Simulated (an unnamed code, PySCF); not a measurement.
Species: Be₃, net charge 0, singlet state. 
Geometry from a B3LYP-D3(BJ)/def2-TZVP (unnamed code) optimisation:
```xyz
3

Be    -1.0880    -0.6418     0.0047
Be     1.0997    -0.6209     0.0289
Be    -0.0117     1.2627    -0.0336
```
Charge 0, spin multiplicity 1.

Quantity: vertical triplet-singlet gap (E(triplet) - E(singlet); each state is the SCF solution reached for its spin; the molecule has degenerate orbitals, so one determinant may break the symmetry; for the triplet the Hartree-Fock reference is unstable and T1 is 0.043; for the singlet the Hartree-Fock reference is unstable and T1 is 0.039), in kcal/mol. Correlated levels leave the core frozen unless marked. Open shells are spin-unrestricted. No spin-orbit coupling. Non-relativistic.  The program attaches cautions to a run behind CCSD/def2-SVPD: large difference. The program attaches cautions to a run behind CCSD(T)/def2-SVPD: large difference.

```csv
level,program,vertical triplet-singlet gap (kcal/mol)
RI-HF/def2-TZVPPD,unnamed code,-6.4
RI-HF/def2-QZVPPD,unnamed code,-6.8
SVWN5/def2-TZVPD,unnamed code,14.9
PBE/def2-TZVPD,unnamed code,12.6
r2SCAN/def2-TZVPD,unnamed code,5.4
B3LYP/def2-TZVPD,unnamed code,17.4
PBE0/def2-TZVPD,unnamed code,11.8
BHLYP/def2-TZVPD,unnamed code,17.3
M06-2X/def2-TZVPD,PySCF,15.6
CAM-B3LYP/def2-TZVPD,unnamed code,16.7
wB97M-V/def2-TZVPD,unnamed code,21.2
wB97X-V/def2-TZVPD,unnamed code,19.5
B2PLYP/def2-TZVPD,unnamed code,20.5
RI-MP2/def2-TZVPPD,unnamed code,26.9
CCSD/def2-SVPD,unnamed code,18.2
CCSD/def2-TZVPPD,unnamed code,20.2
CCSD/def2-QZVPPD,unnamed code,20.0
CCSD(T)/def2-SVPD,unnamed code,19.1
CCSD(T)/def2-TZVPPD,unnamed code,21.1
CCSD(T)/def2-QZVPPD,unnamed code,20.8
```
